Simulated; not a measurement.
A geometry optimisation was started from the structure below. [B(Me)3]+ (intended: bonds 3 B–C, 9 C–H), flat 2D drawing taken as the geometry.

```xyz
13

B      0.0002     0.0001     0.0000
C      1.3668     0.7892     0.0000
H      2.3095     1.3334     0.0000
H      1.9121    -0.1554     0.0000
H      0.8230     1.7310     0.0000
C     -1.3665     0.7892     0.0000
H     -2.3110     1.3345     0.0000
H     -1.9109    -0.1537     0.0000
H     -0.8228     1.7309     0.0000
C      0.0002    -1.5779     0.0000
H      0.0002    -2.6653     0.0000
H     -1.0901    -1.5779     0.0000
H      1.0893    -1.5779     0.0000
```
Charge +1, spin multiplicity 2.

Task: Where does a relaxation with B3LYP (VWN5)/def2-TZVP, unrestricted as run take it?

Result: After 7 energy evaluations the energy has fallen by 17.45 kJ/mol and the intended bonds are there. The end point (D3h): saddle of order 5, 2290i, 2290i, 1287i, 223i cm⁻¹. The lowest imaginary mode moves mainly H12, H13, H11, H5, H3. The symmetry of the start probably held the run here.
Displaced along the imaginary mode, the structure relaxes by a further 992.5 kJ/mol and now the bonds are those of the previous point (now against before: B–C 1.52/1.53/1.87 against 1.60 Å; C–H 1.08/1.09 against 1.11/1.13 Å; sorted bond angles differing by up to 67°, perhaps another electronic state). The end point (Cs): minimum.

Final geometry:
```xyz
13

B      0.1876    -0.1501     0.0003
C      1.3261     0.8314     0.2838
H      1.4301     1.5984    -0.4890
H      2.2480     0.2260     0.3056
H      1.2193     1.3396     1.2465
C     -1.3666     0.8831    -0.0413
H     -1.6707     0.6434    -1.0595
H     -1.9053     0.3676     0.7527
H     -1.1025     1.9152     0.1497
C     -0.0838    -1.6218    -0.2454
H      0.2951    -2.1714     0.6302
H     -1.1108    -1.9334    -0.4296
H      0.5335    -1.9278    -1.1040
```

Another start of this set ends 0.81 kJ/mol lower at this level (same bonds; that end against this one: B–C 1.51/1.63 against 1.52/1.53/1.87 Å; sorted bond angles differing by up to 16°; C–B–C–H torsions 4/5/29/52° against 0/1/56/58°, perhaps another electronic state; Cs). At the end point <S²> = 0.75. At the first point: <S²> is 1.82 against 0.75 for a pure state, so the energy is that of a mixture of spin states. So large a drop along so stiff a mode may mean that the electronic configuration changes on the way. Bonds are judged by distance (1.2 times the sum of covalent radii, 1.32 for bridging hydrogen, 1.5 where pieces are held stiffly; atoms across a flat four-ring of two O, N, S or halogen bridges, and doubly bridged s-block atoms, are not joined).
